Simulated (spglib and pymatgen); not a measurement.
## LiAsH2O4 structure problem

This cell was written in a non-standard basis with a shifted origin.

```
LiAsH2O4
1.0
   -7.56313     0.59596    -6.88694
   -8.14451     7.00449     0.61250
   12.29964    -2.36067     1.53268
As H Li O
4 8 4 16
Cartesian
  2.20830   0.28438  -0.88930
 -5.75097   5.42719  -4.56231
 -1.41936   4.28351  -0.35352
 -2.12332   1.42806  -5.09809
 -9.53225   6.20026  -4.67575
 -7.77305   4.43138  -4.83510
 -1.54096   3.34299  -4.02629
  1.47094   0.31672  -3.12885
 -3.11290   2.78258  -0.16921
 -4.83512   1.32245  -3.97585
 -3.53866   4.84532  -3.99007
  3.11919   1.69420   0.63961
  1.73139   3.61878  -0.65635
 -0.60791   1.69929  -2.09311
 -4.57549   4.62358  -1.50378
  5.38485   0.34342  -1.40786
 -3.01520   3.64133  -0.74958
  2.61440   1.87959  -0.25182
 -1.78936  -0.20403  -4.54017
-14.41441   7.03042  -6.01579
 -4.46134   4.86318  -3.51100
  6.64886  -1.18489  -1.81520
  3.59699  -0.52711  -1.39121
  1.74082  -0.13877  -4.55050
 10.43700  -2.05812   0.10126
 -1.27963   2.35048  -3.85177
 -8.88204   5.16001  -5.56822
 -6.90923   4.11222  -4.34953
  6.09715   1.14506   0.26936
  1.17633   0.75239  -2.23188
 -3.79155   1.73164  -4.99807
 -0.20767   3.27419  -0.94681
```

Task: What is the symmetry of this crystal? Give space group, standard cell and sites.

Result: Orthorhombic, point group mm2, Pearson symbol oP32; the primitive cell holds 32 atoms. Sites, in one of the equivalent choices of origin:

Space group Pna2₁ (No. 33); a = 6.5903 Å, b = 7.8457 Å, c = 7.3632 Å, α = β = γ = 90.00°

```
atom  site  symmetry       x       y       z
----  ----  --------  ------  ------  ------
Li      4a         1  0.0189  0.2884  0.0068
H       4a         1  0.0188  0.1354  0.6779
H       4a         1  0.4901  0.1289  0.4509
As      4a         1  0.3035  0.4193  0.3336
O       4a         1  0.2822  0.3120  0.1363
O       4a         1  0.4257  0.3088  0.4991
O       4a         1  0.0626  0.4835  0.4130
O       4a         1  0.0815  0.1197  0.8064
```

The structure is the DFT-relaxed one (GGA, GGA+U or r2SCAN) of Materials Project entry mp-23894. Worked out with spglib and pymatgen to 0.01 Å.
